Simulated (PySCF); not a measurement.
Constitutional and geometric isomers with formula C2H3NO2. Isolated molecules, 0 K electronic values unless said otherwise. One relaxed conformer stands for each flexible species; it need not be the lowest. Strings in code marks are SMILES.

The S1–T1 gap (TDA) from two functionals at the same geometries (PBE0-D4/def2-TZVP), both in PySCF: PBE-D3(BJ)/def2-TZVP and B3LYP-D3(BJ)/def2-TZVP. B3LYP has the VWN-RPA correlation part, as in Gaussian. Excitations are Tamm–Dancoff values on a coarser integration grid. The basis has no diffuse functions, so Rydberg states are missing or too high.

```json
[
 {"species": "`NC(O)=C=O`", "B3LYP-D3(BJ)/def2-TZVP (eV)": "0.44"},
 {"species": "`C(=O)NC=O` (O–C–N–C torsion 0°, C–N–C–O torsion 0°)", "B3LYP-D3(BJ)/def2-TZVP (eV)": "0.46"},
 {"species": "`[H]/N=C/OC=O` (N–C–O–C torsion 180°, C–O–C–O torsion 0°)", "B3LYP-D3(BJ)/def2-TZVP (eV)": "0.60"},
 {"species": "`N(C(O)=O)=C` (C–N–C–O torsion 65°, O–C–O–H torsion 0°)", "B3LYP-D3(BJ)/def2-TZVP (eV)": "0.65"},
 {"species": "`N#COCO`", "B3LYP-D3(BJ)/def2-TZVP (eV)": "0.64"},
 {"species": "`O=C/N=C/O` (O–C–N–C torsion 34°, N–C–O–H torsion 2°)", "B3LYP-D3(BJ)/def2-TZVP (eV)": "0.46"}
]
```

### Question
What does PBE-D3(BJ)/def2-TZVP give for each?

### Answer

- `NC(O)=C=O`: 0.48
- `C(=O)NC=O` (O–C–N–C torsion 0°, C–N–C–O torsion 0°): 0.41
- `[H]/N=C/OC=O` (N–C–O–C torsion 180°, C–O–C–O torsion 0°): 0.47
- `N(C(O)=O)=C` (C–N–C–O torsion 65°, O–C–O–H torsion 0°): 0.51
- `N#COCO`: 0.29
- `O=C/N=C/O` (O–C–N–C torsion 34°, N–C–O–H torsion 2°): 0.40
Over these rows, drawn at random from the members with no instability flagged (it was tested for open shells, ions and some series alone), PBE minus B3LYP-D3(BJ): mean -0.12 eV, from -0.35 eV to +0.04 eV.
